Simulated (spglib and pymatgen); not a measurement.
Space group I422 (No. 97); a = 6.6591 Å, b = 6.6591 Å, c = 5.2147 Å, α = 90.00°, β = 90.00°, γ = 90.00°

```json
[
 {"atom": "Hf", "site": "8j", "symmetry": "..2", "x": "0.1541", "y": "0.3459", "z": "0.2500"},
 {"atom": "Al", "site": "2b", "symmetry": "422", "x": "0.0000", "y": "0.0000", "z": "0.5000"},
 {"atom": "Si", "site": "2a", "symmetry": "422", "x": "0.0000", "y": "0.0000", "z": "0.0000"}
]
```

Do the factor-group analysis of the Γ-point phonons.

Point group 422, 6 atoms in the primitive cell, 18 modes. Γ = A1 + 4A2 + 2B1 + B2 + 5E. Acoustic: A2 + E. IR active: 3A2 + 4E. Raman active: A1 + 2B1 + B2 + 4E. Silent: none. (Labels as in phonopy's character tables, standard setting.)

State what symmetry allows for the dielectric, piezoelectric and elastic tensors.


| Quantity | Result |
|---|---|
| Point group | 422 |
| Centre of inversion | no |
| Chiral (Sohncke) group | yes |
| Spontaneous polarisation | forbidden |
| Dielectric tensor | 2 independent; non-zero ε11, ε22, ε33 |
| Piezoelectric tensor | 1 independent; non-zero d14, d25 |
| Elastic tensor | 6 independent; non-zero C11, C12, C13, C22, C23, C33, C44, C55, C66 |

(Cartesian frame: a along x, b in the xy plane; Voigt indices.)

Coordinates from mp-1224329 of the Materials Project (computed, not measured). Analysis: spglib and pymatgen, 0.01 Å.
